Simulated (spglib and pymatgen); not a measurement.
```cif
data_F32Li4Na4Yb8
_chemical_formula_sum 'Na4 Li4 Yb8 F32'
_space_group_name_H-M_alt 'Cmcm'
_space_group_IT_number 63
_space_group_name_Hall '-C 2c 2'
_cell_length_a 10.00047
_cell_length_b 8.52320
_cell_length_c 7.30869
_cell_angle_alpha 90.000
_cell_angle_beta 90.000
_cell_angle_gamma 90.000
loop_
_space_group_symop_operation_xyz
  'x, y, z'
  '-x, -y, -z'
  '-x, -y, z+1/2'
  'x, y, -z+1/2'
  'x, -y, -z'
  '-x, y, z'
  '-x, y, -z+1/2'
  'x, -y, z+1/2'
  'x+1/2, y+1/2, z'
  '-x+1/2, -y+1/2, -z'
  '-x+1/2, -y+1/2, z+1/2'
  'x+1/2, y+1/2, -z+1/2'
  'x+1/2, -y+1/2, -z'
  '-x+1/2, y+1/2, z'
  '-x+1/2, y+1/2, -z+1/2'
  'x+1/2, -y+1/2, z+1/2'
loop_
_atom_site_label
_atom_site_type_symbol
_atom_site_symmetry_multiplicity
_atom_site_Wyckoff_symbol
_atom_site_fract_x
_atom_site_fract_y
_atom_site_fract_z
_atom_site_occupancy
Na1 Na 4 c 0.00000 0.66899 0.25000 1
Li1 Li 4 a 0.00000 0.00000 0.00000 1
Yb1 Yb 8 g 0.18669 0.25286 0.25000 1
F1 F 4 c 0.00000 0.41595 0.25000 1
F2 F 16 h 0.36311 0.29805 0.04661 1
F3 F 8 g 0.29090 0.01554 0.25000 1
F4 F 4 c 0.00000 0.08772 0.25000 1
```

**Question.** How many optical modes are there at Γ, of which symmetry, and which show in IR and Raman spectra?

**Answer.** Point group mmm, 24 atoms in the primitive cell, 72 modes. Γ = 10Ag + 10B1g + 5B2g + 8B3g + 6Au + 10B1u + 12B2u + 11B3u. Acoustic: B1u + B2u + B3u. IR active: 9B1u + 11B2u + 10B3u. Raman active: 10Ag + 10B1g + 5B2g + 8B3g. Silent: 6Au. (Labels as in phonopy's character tables, standard setting.)

The structure is the DFT-relaxed one (GGA, GGA+U or r2SCAN) of Materials Project entry mp-560909. (spglib and pymatgen; tolerance 0.01 Å.)
